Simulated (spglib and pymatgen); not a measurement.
# DyCuPbS$_{3}$ structure problem

Space group Cmc2₁ (No. 36); a = 3.929 Å, b = 13.090 Å, c = 10.217 Å, α = 90.00°, β = 90.00°, γ = 90.00°

```
atom  site  symmetry       x       y       z
----  ----  --------  ------  ------  ------
Dy      4a       m..  0.0000  0.0034  0.5021
Cu      4a       m..  0.0000  0.4676  0.2509
Pb      4a       m..  0.0000  0.7479  0.2777
S       4a       m..  0.0000  0.3618  0.0670
S       4a       m..  0.0000  0.3640  0.4344
S       4a       m..  0.0000  0.0737  0.2501
```

Problem. List the strongest reflections for Ag Kα radiation (λ = 0.560885 Å).

Solution. Simulated powder pattern, Ag Kα, λ = 0.560885 Å (kinematic, ideal powder, no thermal factors, no anomalous dispersion; the 30 strongest lines at most, above 1 %, up to 2θ = 30°):

| 2θ (°) | I/Imax (%) | hkl |
|---|---|---|
| 6.29 | 14 | (002) |
| 7.99 | 100 | (022) |
| 9.11 | 47 | (111) |
| 9.83 | 48 | (040) |
| 10.62 | 42 | (112) |
| 11.02 | 20 | (130) |
| 11.47 | 100 | (131) |
| 12.61 | 44 | (004) |
| 12.70 | 53 | (132) |
| 12.75 | 45 | (113) |
| 14.54 | 36 | (133) |
| 15.13 | 12 | (151) |
| 16.01 | 38 | (044) |
| 16.07 | 37 | (062) |
| 16.09 | 30 | (152) |
| 16.41 | 33 | (200) |
| 17.97 | 10 | (115) |
| 18.28 | 27 | (222) |
| 19.17 | 18 | (240) |
| 19.29 | 24 | (135) |
| 19.38 | 21 | (171) |
| 19.60 | 10 | (026) |
| 19.74 | 10 | (080) |
| 20.75 | 23 | (204) |
| 20.83 | 13 | (116) |
| 21.37 | 16 | (173) |
| 23.01 | 27 | (244) |
| 23.05 | 26 | (262) |
| 25.66 | 13 | (226)+(312) |
| 26.03 | 10 | (331) |

The structure is the DFT-relaxed one (GGA, GGA+U or r2SCAN) of Materials Project entry mp-1225327. (spglib and pymatgen; tolerance 0.01 Å.)
